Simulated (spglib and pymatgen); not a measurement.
Space group Pm-3m (No. 221); a = b = c = 3.755 Å, α = β = γ = 90.00°

```
atom  site  symmetry       x       y       z
----  ----  --------  ------  ------  ------
Ca      1a      m-3m  0.0000  0.0000  0.0000
Hg      1b      m-3m  0.5000  0.5000  0.5000
```

How many optical modes are there at Γ, of which symmetry, and which show in IR and Raman spectra?

Point group m-3m, 2 atoms in the primitive cell, 6 modes. Γ = 2T1u. Acoustic: T1u. IR active: T1u. Raman active: none. Silent: none. (Labels as in phonopy's character tables, standard setting.)

Coordinates from mp-11286 of the Materials Project (computed, not measured). Worked out with spglib and pymatgen to 0.01 Å.
